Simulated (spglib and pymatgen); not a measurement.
Space group P-31m (No. 162); a = b = 5.5641 Å, c = 8.2057 Å, α = β = 90.00°, γ = 120.00°

| atom | site | symmetry | x | y | z |
|---|---|---|---|---|---|
| Ba | 1a | -3.m | 0.0000 | 0.0000 | 0.0000 |
| Sr | 1b | -3.m | 0.0000 | 0.0000 | 0.5000 |
| Fe | 4h | 3.. | 0.3333 | 0.6667 | 0.2294 |
| O | 6k | ..m | 0.3378 | 0.3378 | 0.7077 |
| O | 2c | 3.2 | 0.3333 | 0.6667 | 0.0000 |

Task: Generate every atomic position in the conventional cell.

Result: 14 atoms, in fractional coordinates:

| atom | x | y | z |
|---|---|---|---|
| Ba | 0.0000 | 0.0000 | 0.0000 |
| Sr | 0.0000 | 0.0000 | 0.5000 |
| Fe | 0.3333 | 0.6667 | 0.2294 |
| Fe | 0.3333 | 0.6667 | 0.7706 |
| Fe | 0.6667 | 0.3333 | 0.2294 |
| Fe | 0.6667 | 0.3333 | 0.7706 |
| O | 0.0000 | 0.3378 | 0.2923 |
| O | 0.0000 | 0.6622 | 0.7077 |
| O | 0.3378 | 0.0000 | 0.2923 |
| O | 0.3378 | 0.3378 | 0.7077 |
| O | 0.6622 | 0.0000 | 0.7077 |
| O | 0.6622 | 0.6622 | 0.2923 |
| O | 0.3333 | 0.6667 | 0.0000 |
| O | 0.6667 | 0.3333 | 0.0000 |

The structure is the DFT-relaxed one (GGA, GGA+U or r2SCAN) of Materials Project entry mp-22427. Analysis: spglib and pymatgen, 0.01 Å.
